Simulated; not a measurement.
**Changed inputs in constrained RPA: ZrBr2 (1T sheet)**

What does U in ZrBr2 (1T sheet) depend on besides the window?

Method: constrained RPA on PBE, plane waves, PAW.

### Step 1. Set-up

The cell holds 3 atoms: 1 Zr and 2 Br. Cell: a = 3.496 Å, b = 3.496 Å, c = 30.253 Å, α = 90.0°, β = 90.0°, γ = 120.0°. Vacuum lies along c.

The structure was relaxed with PBE. The structure was generated from a model, not taken from a measurement. The runs that relaxed it are not among those shown. The program's search for lower electronic states was switched off, so nothing shows that the state found is the lowest. The default PAW set here is soft_2. Its files were made with PBE. The Coulomb interaction is cut off across the vacuum.

### Step 2. Base: Zr t2g, bands v1 to c2, 6×6×1 mesh, medium accuracy

Constrained RPA screens the interaction with every transition except those inside the target bands, which a later many-body model would treat itself.

input.yaml reads:

```yaml
crystal:
  lattice:
    - [0.0, 2.47209695, 2.47209695]
    - [2.47209695, -2.47209695, 0.0]
    - [17.46662, 17.46662, -17.46662]
  atoms:
    - { symbol: Zr, position: [0.0, 0.0, 0.3177617107] }
    - { symbol: Br, position: [0.3333333333, 0.6666666667, 0.3809344442] }
    - { symbol: Br, position: [0.6666666667, 0.3333333333, 0.2545889772] }
  periodic: [true, true, false]
kpoints:
  mp_grid: { grid: [12, 12, 1] }
hamiltonian:
  xc: pbe
scf:
  occupations: { method: gaussian, width: 0.08 }
  n_extra_bands: 19
  max_iter: 150
  lower_state_search: "off"
output:
  crpa:
    kmesh: [6, 6, 1]
    target_bands: [v1, c2]
    projections: [{ species: Zr, l: d, shell: 4, orbitals: [dxz, dyz, dxy] }]
  local_orbitals:
    kmesh: [12, 12, 1]
    orbitals: [{ species: Zr, l: d, shell: 4, orbitals: [dxz, dyz, dxy] }]
    window: { bands: [v1, c2] }
    seedname: lo
```

On the command line:

```sh
$ dft run input.yaml --threads 4 --pin off --max-ram 14745MiB --backend cpu --events-out ev --progress --plain --runs-dir out
```

Numbers of over 12 decimals in the logs are rounded to 6 here.

Log:

```text
Warning: crystal.periodic: the lattice vector that does not repeat stood 0.000° off the slab's normal, 30.253 Å along it as the deck builds it. The run solves the slab on a vector along the normal, 31.445 Å long, with every atom where it was (on the deck's vector they left 26.43 Å outside them, and the widest stretch free of ions among them is 1.91 Å). A fractional position that the run reports is one of the run's ce [...]
crystal.periodic: the lattice vector that does not repeat stood 0.000° off the slab's normal, 30.253 Å along it as the deck builds it. The run solves the slab on a vector along the normal, 31.445 Å long, with every atom where it was (on the deck's vector they left 26.43 Å outside them, and the widest stretch free of ions among them is 1.91 Å). A fractional position that the run reports is one of the run's cell, which [...]
scf.n_extra_bands = 19 over 13 filled bands (N_el = 26.0): the run solves 32 bands
Engine: dft, aarch64-unknown-linux-gnu
Pseudopotentials: kind: paw
Pseudopotential: Zr, paw, valence charge 12, recommended cutoff 420 eV (normal), Zr.paw
Pseudopotential: Br, paw, valence charge 7, recommended cutoff 420 eV (normal), Br.paw
Functional definition: PBE
  parameter kappa = 0.804
  parameter beta = 0.066725
  exchange = pbe_x(kappa = kappa, mu = beta*pi^2/3)
  correlation = pbe_c(beta = beta)
Crystal: 3 atoms, lattice volume = 332.842 Å³
Basis set: ecut = 420 eV, 6483 PW (Γ)
Bands: 32, of which v1, the nominal top of the filled ones, is band 13 counted from 1 (12 counted from 0)
Symmetry: 12 space group operations
Space group: P-3m1 (ITA 164), of the structure as read, at distance tolerance 6.9e-5 Å
k-points: 19 of 144
Non-local potential: Zr, projectors of the file, l = 0: 3, l = 1: 2, l = 2: 2, l = 3: 2
Non-local potential: Br, projectors of the file, l = 0: 2, l = 1: 2, l = 2: 2
PAW form: soft (Blöchl's): semilocal exchange-correlation on the pseudo side does not see the compensation charge
PAW one-centre angular grid: Zr, 590 points (default); XC on 64 Gauss nodes
PAW one-centre angular grid: Br, 110 points (default); XC on 64 Gauss nodes
Initial density: superposition of atomic densities (neutral atoms: chi_scale 0, normalization atom), corrected by the library's trained network
Initial wavefunctions: pseudopotential atomic-orbital guess
Functional: x = pbe(κ = 0.804, μ = 0.219515), c = pbe(β = 0.066725)
SCF iter   1: F=—  HF=-9753.832420 eV  |F-HF|=—  |Δ(HF+E_count)|=         —  Δρ=1.72e-3  dr2=6.46e-2  ethr=1.77e-3  ⟨swp⟩=11.1  Hψ=4958  notcnv=0  defer=128
preconditioner: auto → LDOS  [insulator: Δε(μ)=0.163 eV  Ē_g=13.216 eV  σ=0.080 eV  W_gap=0.73  n_scr=16 (ndim 8)  ℏωp=8.6 eV  f_vac=0.753  D(μ)=1.44/eV (n_scr^D=8)  ε∞_Penn≈1.4  β→1.0]
[...]
SCF iter   6: F=—  HF=-9753.826124 eV  |F-HF|=—  |Δ(HF+E_count)|=   2.91e-7  Δρ=6.26e-6  dr2=1.50e-7  ethr=1.29e-8  ⟨swp⟩=3.0  Hψ=683  notcnv=0  defer=261
SCF iter   7: F=-9753.826125 eV  HF=-9753.826125 eV  |F-HF|=1.32e-8  |Δ(HF+E_count)|=   2.41e-7  Δρ=1.84e-6  dr2=7.14e-9  ethr=3.85e-10  ⟨swp⟩=22.3  Hψ=5938  notcnv=0
SCF 1 converged in 7 iterations: F = -9753.826125 eV  dr2 = 7.14e-9
[...]
NSCF: frozen V_eff on 22 k-points
NSCF: frozen V_eff on 7 k-points
[...]
cRPA screening: q 1/36
cRPA screening: q 2/36
cRPA screening: q 8/36 (q-point 3)
cRPA screening: q 14/36 (q-point 4)
cRPA screening: q 17/36 (q-point 8)
cRPA screening: q 23/36 (q-point 9)
cRPA screening: q 35/36 (q-point 15)
SCF converged after 7 iterations
Free energy (F): -9753.826125 eV
Harris-Foulkes:  -9753.826125 eV  (|F-HF|=1.32e-8)
Internal energy: -9753.821470 eV  (E = F + TS)
E sigma→0 (E₀):  -9753.823797 eV
Entropy (-TS):   -0.004655 eV (-1.552 meV/atom)
Fermi energy:    -3.966451 eV
--- Per-component energies (eV) ---
  E_band       = -495.942404
  E_kinetic    = 600.628106
  E_local      = -36516.210605  (includes V_loc(G=0)·N_el)
  E_nonlocal   = 220.940014
  E_hartree    = 17850.436840
  E_xc         = -690.824020
  E_vxc        = -398.504756  (∫ρ·V_xc dr)
  E_paw        = -7447.550894  (= ΣΔE_a)
  E_vpaw       = -103.665575  (= ΣTr[D̂ρ^β])
  E_aug_tail   = 0.000023  (compensation charges beyond the density's cutoff)
  E_ewald      = 16228.759066
  E_smearing   = -0.004655  (= −TS)
  E_closure    = -0.000000  (closes the sum)
  Σ components = -9753.826125   (vs F -9753.826125, Δ=0.00e0)
--- Band table (eV; the first three rows and the last of 19) ---
  k-point 0: bands = [... 9 lower, -7.5377, -6.6296, -6.6296, -4.8977, -3.4031, -3.4031, -1.8120, -1.8120, ... 15 higher]
  k-point 1: bands = [... 9 lower, -7.5578, -7.0713, -6.7358, -4.8068, -3.5196, -3.2832, -1.9591, -1.7635, ... 15 higher]
  k-point 2: bands = [... 9 lower, -7.9780, -7.6354, -6.9740, -4.6708, -3.7102, -2.9578, -2.0476, -1.6361, ... 15 higher]
  k-point 18: bands = [... 9 lower, -9.0751, -8.8808, -8.8808, -3.3968, -3.3968, -1.9188, -1.0909, -1.0909, ... 15 higher]
  the weakly bound empty levels are not read free of the cell's end (no_gap_told)
--- cRPA (band scheme, projected local orbitals): target bands 13..15 (1-based), 3 Wannier function(s), 6×6×1 mesh, 30 bands' worth read of 35 solved, ecut_chi 136.0 eV, v(q+G=0) probe_charge, pair densities all_electron ---
  χ-basis size per q: N_G = 1173..1218
  window electrons = 2.0000, filled by tetrahedron_uncorrected; constrained ε̄⁻¹(q = 0, 0) head = 0.701434; min gauge Gram eig = 0.2933
  Kanamori averages over each shell's own Wannier functions (sites counted from 0, functions from 1):
    Site 0, 4D, 3 of 5 d orbitals (Wannier functions 1, 2, 3; wannier90's mr 2, 3, 5):
      screened: U = 3.0721 eV, U' = 2.6478 eV, J = 0.1874 eV
      screened, to within: U = 8.3e-3 eV, U' = 8.3e-3 eV, J = 3.9e-4 eV
      bare: V = 8.0862 eV, V' = 7.4696 eV, J = 0.2701 eV
  Hermiticity witness max|P − P†| over intra, direct and exchange elements: 3.55e-15 eV (screened), 1.03e-17 eV (bare)
  Reality witness max|Im| over intra, direct and exchange elements: 8.29e-17 eV (screened), 3.60e-17 eV (bare)
```

Run time: 96 s. Hardware: 4 threads of Arm Neoverse V1, shared host; peak memory 1.8 GiB; 6.1 min of CPU time.

Numbers from this step:

| Item | Value |
| --- | --- |
| U | 3.072 eV |
| U prime (inter-orbital) | 2.648 eV |
| J | 0.1874 eV |
| bare V | 8.086 eV |
| bare J | 0.2701 eV |
| stated bound on U | 0.008267 eV |
| U over bare V | 0.3799 |
| electrons in the window | 2.000 |
| head of the constrained inverse dielectric matrix | 0.7014 |
| least eigenvalue of the projection's overlap | 0.2933 |
| target functions | 3 |
| bands in the sums | 30 |
| r.m.s. miss of the model bands | 0.006766 eV |
| width of the target bands | 4.175 eV |
| weight of the projected orbitals in the window | 0.8119 |

On the Zr t2g shell, screening brings the on-site interaction from 8.1 eV down to U = 3.07 eV.

### Step 3. Changed: 9×9×1 mesh

input.yaml, as its differences from that of step 2:

```diff
@@ -21,9 +21,4 @@
   crpa:
-    kmesh: [6, 6, 1]
+    kmesh: [9, 9, 1]
     target_bands: [v1, c2]
     projections: [{ species: Zr, l: d, shell: 4, orbitals: [dxz, dyz, dxy] }]
-  local_orbitals:
-    kmesh: [12, 12, 1]
-    orbitals: [{ species: Zr, l: d, shell: 4, orbitals: [dxz, dyz, dxy] }]
-    window: { bands: [v1, c2] }
-    seedname: lo
```

Log:

```text
[...]
Crystal: 3 atoms, lattice volume = 332.842 Å³
Basis set: ecut = 420 eV, 6483 PW (Γ)
Bands: 32, of which v1, the nominal top of the filled ones, is band 13 counted from 1 (12 counted from 0)
Symmetry: 12 space group operations
[...]
k-points: 19 of 144
[...]
SCF iter   1: F=—  HF=-9753.832420 eV  |F-HF|=—  |Δ(HF+E_count)|=         —  Δρ=1.72e-3  dr2=6.46e-2  ethr=1.77e-3  ⟨swp⟩=11.1  Hψ=4958  notcnv=0  defer=128
[...]
SCF iter   7: F=-9753.826125 eV  HF=-9753.826125 eV  |F-HF|=1.32e-8  |Δ(HF+E_count)|=   2.41e-7  Δρ=1.84e-6  dr2=7.14e-9  ethr=3.85e-10  ⟨swp⟩=22.3  Hψ=5938  notcnv=0
SCF 1 converged in 7 iterations: F = -9753.826125 eV  dr2 = 7.14e-9
[...]
NSCF: frozen V_eff on 12 k-points
[...]
cRPA screening: q 1/81
cRPA screening: q 2/81
cRPA screening: q 8/81 (q-point 3)
cRPA screening: q 14/81 (q-point 4)
[...]
Internal energy: -9753.821470 eV  (E = F + TS)
E sigma→0 (E₀):  -9753.823797 eV
Entropy (-TS):   -0.004655 eV (-1.552 meV/atom)
Fermi energy:    -3.966451 eV
[...]
--- Band table (eV; the first three rows and the last of 19) ---
  k-point 0: bands = [... 9 lower, -7.5377, -6.6296, -6.6296, -4.8977, -3.4031, -3.4031, -1.8120, -1.8120, ... 15 higher]
  k-point 1: bands = [... 9 lower, -7.5578, -7.0713, -6.7358, -4.8068, -3.5196, -3.2832, -1.9591, -1.7635, ... 15 higher]
  k-point 2: bands = [... 9 lower, -7.9780, -7.6354, -6.9740, -4.6708, -3.7102, -2.9578, -2.0476, -1.6361, ... 15 higher]
  k-point 18: bands = [... 9 lower, -9.0751, -8.8808, -8.8808, -3.3968, -3.3968, -1.9188, -1.0909, -1.0909, ... 15 higher]
  the weakly bound empty levels are not read free of the cell's end (no_gap_told)
[...]
χ-basis size per q: N_G = 1173..1225
[...]
Site 0, 4D, 3 of 5 d orbitals (Wannier functions 1, 2, 3; wannier90's mr 2, 3, 5):
      screened: U = 3.0871 eV, U' = 2.6608 eV, J = 0.1896 eV
      screened, to within: U = 8.0e-3 eV, U' = 8.0e-3 eV, J = 3.9e-4 eV
      bare: V = 8.0938 eV, V' = 7.4787 eV, J = 0.2720 eV
[...]
[key lines of the parts left out:]
SCF converged after 7 iterations
Free energy (F): -9753.826125 eV
```

It took 4.1 min on 4 threads; peak memory 2 GiB.

This step gave:

```
U                                                 : 3.087 eV
U prime (inter-orbital)                           : 2.661 eV
J                                                 : 0.1896 eV
bare V                                            : 8.094 eV
bare J                                            : 0.2720 eV
stated bound on U                                 : 0.007960 eV
U over bare V                                     : 0.3814
electrons in the window                           : 2.000
head of the constrained inverse dielectric matrix : 0.7263
least eigenvalue of the projection's overlap      : 0.2032
target functions                                  : 3
bands in the sums                                 : 30
width of the target bands                         : 4.175 eV
weight of the projected orbitals in the window    : 0.8119
```

On the Zr t2g shell, screening brings the on-site interaction from 8.1 eV down to U = 3.09 eV.

### Step 4. Changed: 3×3×1 mesh

input.yaml, as its differences from that of step 3:

```diff
@@ -21,3 +21,3 @@
   crpa:
-    kmesh: [9, 9, 1]
+    kmesh: [3, 3, 1]
     target_bands: [v1, c2]
```

Log:

```text
[...]
Crystal: 3 atoms, lattice volume = 332.842 Å³
Basis set: ecut = 420 eV, 6483 PW (Γ)
Bands: 32, of which v1, the nominal top of the filled ones, is band 13 counted from 1 (12 counted from 0)
Symmetry: 12 space group operations
[...]
k-points: 19 of 144
[...]
the weakly bound empty levels are not read free of the cell's end (no_gap_told)
[...]
χ-basis size per q: N_G = 1173..1217
[...]
Site 0, 4D, 3 of 5 d orbitals (Wannier functions 1, 2, 3; wannier90's mr 2, 3, 5):
      screened: U = 3.7007 eV, U' = 3.1393 eV, J = 0.2474 eV
      screened, to within: U = 1.1e-2 eV, U' = 1.1e-2 eV, J = 5.2e-4 eV
      bare: V = 9.8082 eV, V' = 9.0264 eV, J = 0.3458 eV
[...]
[key lines of the parts left out:]
SCF converged after 7 iterations
Free energy (F): -9753.826125 eV
Fermi energy:    -3.966451 eV
```

The job ended after 30 s (4 threads; peak memory 1.7 GiB; 1.8 min of CPU time).

This step gave:

```
U                                                 : 3.701 eV
U prime (inter-orbital)                           : 3.139 eV
J                                                 : 0.2474 eV
bare V                                            : 9.808 eV
bare J                                            : 0.3458 eV
stated bound on U                                 : 0.01091 eV
U over bare V                                     : 0.3773
electrons in the window                           : 2.000
head of the constrained inverse dielectric matrix : 0.6512
least eigenvalue of the projection's overlap      : 0.6787
target functions                                  : 3
bands in the sums                                 : 30
width of the target bands                         : 4.175 eV
weight of the projected orbitals in the window    : 0.8119
```

On the Zr t2g shell, screening brings the on-site interaction from 9.8 eV down to U = 3.70 eV.

### Step 5. Changed: sums over states on smooth products

input.yaml, as its differences from that of step 4:

```diff
@@ -21,4 +21,8 @@
   crpa:
-    kmesh: [3, 3, 1]
+    kmesh: [6, 6, 1]
     target_bands: [v1, c2]
     projections: [{ species: Zr, l: d, shell: 4, orbitals: [dxz, dyz, dxy] }]
+    accuracy: sum_over_states
+    pair_densities: pseudo
+    n_empty_bands: 26
+    ecut_chi: 136
```

Log:

```text
[...]
Crystal: 3 atoms, lattice volume = 332.842 Å³
Basis set: ecut = 420 eV, 6483 PW (Γ)
Bands: 32, of which v1, the nominal top of the filled ones, is band 13 counted from 1 (12 counted from 0)
Symmetry: 12 space group operations
[...]
k-points: 19 of 144
[...]
χ-basis size per q: N_G = 1173..1218
[...]
U and J over all bands: no bound (output.crpa.accuracy: sum_over_states); those below are of the sums over the bands read on the sphere of ecut_chi alone
[...]
Site 0, 4D, 3 of 5 d orbitals (Wannier functions 1, 2, 3; wannier90's mr 2, 3, 5):
      screened: U = 3.2026 eV, U' = 2.6979 eV, J = 0.2207 eV
      bare: V = 8.0862 eV, V' = 7.4696 eV, J = 0.2701 eV
[...]
[key lines of the parts left out:]
SCF converged after 7 iterations
Free energy (F): -9753.826125 eV
Fermi energy:    -3.966451 eV
```

Run time: 13 s. Hardware: 4 threads; peak memory 0.64 GiB.

This variant gives U = 3.20 eV against 3.07 eV. It is a finite sum over empty states with no bound on its error and stays out of the table below.

### Step 6. Changed: accuracy high

input.yaml, as its differences from that of step 5:

```diff
@@ -24,5 +24,2 @@
     projections: [{ species: Zr, l: d, shell: 4, orbitals: [dxz, dyz, dxy] }]
-    accuracy: sum_over_states
-    pair_densities: pseudo
-    n_empty_bands: 26
-    ecut_chi: 136
+    accuracy: high
```

Log:

```text
[...]
Crystal: 3 atoms, lattice volume = 332.842 Å³
Basis set: ecut = 420 eV, 6483 PW (Γ)
Bands: 32, of which v1, the nominal top of the filled ones, is band 13 counted from 1 (12 counted from 0)
Symmetry: 12 space group operations
[...]
k-points: 19 of 144
[...]
the weakly bound empty levels are not read free of the cell's end (no_gap_told)
[...]
χ-basis size per q: N_G = 1173..1218
[...]
Site 0, 4D, 3 of 5 d orbitals (Wannier functions 1, 2, 3; wannier90's mr 2, 3, 5):
      screened: U = 3.0737 eV, U' = 2.6492 eV, J = 0.1875 eV
      screened, to within: U = 1.1e-3 eV, U' = 1.1e-3 eV, J = 3.3e-5 eV
      bare: V = 8.0862 eV, V' = 7.4696 eV, J = 0.2701 eV
[...]
[key lines of the parts left out:]
SCF converged after 7 iterations
Free energy (F): -9753.826125 eV
Fermi energy:    -3.966451 eV
```

Wall time 2.4 min (4 threads); peak memory 1.9 GiB.

This step gave:

```yaml
u: 3.074 eV
u_prime_inter_orbital: 2.649 eV
j: 0.1875 eV
bare_v: 8.086 eV
bare_j: 0.2701 eV
stated_bound_on_u: 0.001006 eV
u_over_bare_v: 0.3801
electrons_in_the_window: 2.000
head_of_the_constrained_inverse_dielectric_matrix: 0.7014
least_eigenvalue_of_the_projection_s_overlap: 0.2933
target_functions: 3
bands_in_the_sums: 30
width_of_the_target_bands: 4.175 eV
weight_of_the_projected_orbitals_in_the_window: 0.8119
```

On the Zr t2g shell, screening brings the on-site interaction from 8.1 eV down to U = 3.07 eV.

[end of part 1 of 2]

[Paths, hosts, dates, memory and timing lines, banners, echoed tables and standing remarks are left out of the program output.]

[Logs are printed without paths, hosts, clocks, repeated set-up lines and the standing remarks that a program may print on its own settings, such as how far it seeks lower states.]

[Runs of the session that timed out or met a known fault of the program may be left out.]

[Hosts, paths, dates, database ids (printed as entryN), source tags and the programs' standing remarks are cut or masked in the printed files.]
